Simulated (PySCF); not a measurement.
Gas-phase reaction: 2 SO3 + N2 ⇌ 2 SO2 + 2 NO

Method: PySCF energies plus ideal-gas RRHO corrections (1 bar). Table values come from the NASA 1993 polynomials. † marks an energy on the PBE0/def2-TZVP geometry and frequencies; other levels use their own. MP2 freezes the core. 6-31G* has spherical d functions here. Open shells (unrestricted): NO (multiplicity 2); the rest are closed-shell singlets. Spin-orbit splitting is ignored; it lowers the true energy and changes the entropy of NO. B3LYP is the form with VWN-RPA correlation. MP2 isn't extrapolated to the basis-set limit.

```
level               ΔH°(298 K), kJ
------------------  --------------
table                        380.4
B3LYP/def2-TZVP†             337.7
HF/6-31G*                        ?
MP2/def2-SVP†                251.0
LDA/def2-TZVP†                   ?
ωB97X-V/def2-TZVP†               ?
```

Task: Complete the blanks.

Result: 
- HF/6-31G*, ΔH°(298 K), kJ: 176.2
- LDA/def2-TZVP†, ΔH°(298 K), kJ: 452.2
- ωB97X-V/def2-TZVP†, ΔH°(298 K), kJ: 364.3
